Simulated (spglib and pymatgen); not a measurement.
## SrZnH6O5: one structure

Data:

```yaml
crystal:
  lattice:
    - [6.25380, 0.00000, 0.00000]
    - [1.93414, 6.06106, 0.00000]
    - [3.11066, 1.19550, 7.08184]
  atoms:
    - { symbol: Sr, position: [0.55510, 0.40220, 0.75330] }
    - { symbol: Sr, position: [0.44490, 0.59780, 0.24670] }
    - { symbol: Zn, position: [0.09690, 0.24700, 0.27030] }
    - { symbol: Zn, position: [0.90310, 0.75300, 0.72970] }
    - { symbol: H, position: [0.00880, 0.94580, 0.17980] }
    - { symbol: H, position: [0.99120, 0.05420, 0.82020] }
    - { symbol: H, position: [0.09500, 0.61240, 0.04610] }
    - { symbol: H, position: [0.90500, 0.38760, 0.95390] }
    - { symbol: H, position: [0.69510, 0.19340, 0.42280] }
    - { symbol: H, position: [0.30490, 0.80660, 0.57720] }
    - { symbol: H, position: [0.72380, 0.81230, 0.47230] }
    - { symbol: H, position: [0.27620, 0.18770, 0.52770] }
    - { symbol: H, position: [0.43540, 0.97830, 0.72640] }
    - { symbol: H, position: [0.56460, 0.02170, 0.27360] }
    - { symbol: H, position: [0.25370, 0.04840, 0.93300] }
    - { symbol: H, position: [0.74630, 0.95160, 0.06700] }
    - { symbol: O, position: [0.16450, 0.97570, 0.15590] }
    - { symbol: O, position: [0.83550, 0.02430, 0.84410] }
    - { symbol: O, position: [0.22660, 0.49410, 0.06810] }
    - { symbol: O, position: [0.77340, 0.50590, 0.93190] }
    - { symbol: O, position: [0.75300, 0.32540, 0.40970] }
    - { symbol: O, position: [0.24700, 0.67460, 0.59030] }
    - { symbol: O, position: [0.66510, 0.78860, 0.61030] }
    - { symbol: O, position: [0.33490, 0.21140, 0.38970] }
    - { symbol: O, position: [0.30830, 0.10320, 0.78930] }
    - { symbol: O, position: [0.69170, 0.89680, 0.21070] }
```

Problem. What is the symmetry of this crystal? Give space group, standard cell and sites.

Solution. Triclinic, point group -1, Pearson symbol aP26; the primitive cell holds 26 atoms. Sites, in one of the equivalent choices of origin:

Space group P-1 (No. 2); a = 6.2538 Å, b = 6.3622 Å, c = 7.8267 Å, α = 74.55°, β = 66.58°, γ = 72.30°

```tsv
atom	site	symmetry	x	y	z
Sr	2i	1	0.4449	0.5978	0.2467
Zn	2i	1	0.0969	0.2470	0.2703
H	2i	1	0.0088	0.9458	0.1798
H	2i	1	0.0950	0.6124	0.0461
H	2i	1	0.6951	0.1934	0.4228
H	2i	1	0.2762	0.1877	0.5277
H	2i	1	0.5646	0.0217	0.2736
H	2i	1	0.2537	0.0484	0.9330
O	2i	1	0.1645	0.9757	0.1559
O	2i	1	0.2266	0.4941	0.0681
O	2i	1	0.7530	0.3254	0.4097
O	2i	1	0.3349	0.2114	0.3897
O	2i	1	0.3083	0.1032	0.7893
```

Coordinates from mp-707866 of the Materials Project (computed, not measured). Analysis: spglib and pymatgen, 0.01 Å.
